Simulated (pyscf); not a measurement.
F–SiH₂–SiH₃ + disilane (H₃Si–SiH₃) → H₃Si–SiH₂–SiH₂–SiH₃ + hydrogen fluoride (HF) (four-centre exchange; singlet surface; F–Si, H–Si broken, Si–Si, F–H formed). PySCF, gas phase, ωB97X-D3(BJ)/def2-SVP geometries. Energies in kcal/mol from the separated reactants.

| level | barrier | reaction energy |
|---|---|---|
| ωB97X-D3(BJ)/def2-TZVP | 58.6 | +22.5 |
| r²SCAN/def2-TZVP | 57.8 | +26.3 |
| B3LYP-D3(BJ)/def2-TZVP | 61.2 | +26.3 |
| M06-2X/def2-TZVP | ? | ? |
| ωB97M-D3(BJ)/def2-TZVP | ? | +27.3 |
| HF/def2-TZVP | 94.5 | +35.7 |

Question: Complete the blanks.

Answer: 
- M06-2X/def2-TZVP, barrier: 64.6
- M06-2X/def2-TZVP, reaction energy: +27.9
- ωB97M-D3(BJ)/def2-TZVP, barrier: 62.1

The functionals in the table span 6.8 kcal/mol in this barrier, from r²SCAN to M06-2X. At the saddle there is also a short H–Si contact that neither side keeps. One saddle was located; it need not be the lowest between these sides.
